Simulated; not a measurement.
Species: NaH, charge -1, multiplicity 2. SMILES of the parent species: [NaH]
Geometry from a B3LYP-D3(BJ)/def2-TZVP optimisation:
```
Na
H 1 2.0327
```
Charge -1, spin multiplicity 2.

### Question
Give the harmonic wavenumbers at B3LYP-D3(BJ)/def2-TZVP (finite differences of forces, unscaled).

### Answer
896 cm⁻¹. Zero-point energy 1.3 kcal/mol.

### Question
From these and the geometry, give the ideal-gas thermochemistry at 298.15 K and 1 atm (rigid rotor, harmonic oscillator).

### Answer
Point group C∞v, rotational symmetry number 1. Rotational constants 126.7, 126.7 GHz. S(trans) 35.46, S(rot) 9.72, S(vib) 0.14, S(elec, spin only) 1.38, S 46.7 cal/(mol K). H(298) - H(0) 2.11 kcal/mol; G - E(el) -10.5 kcal/mol.
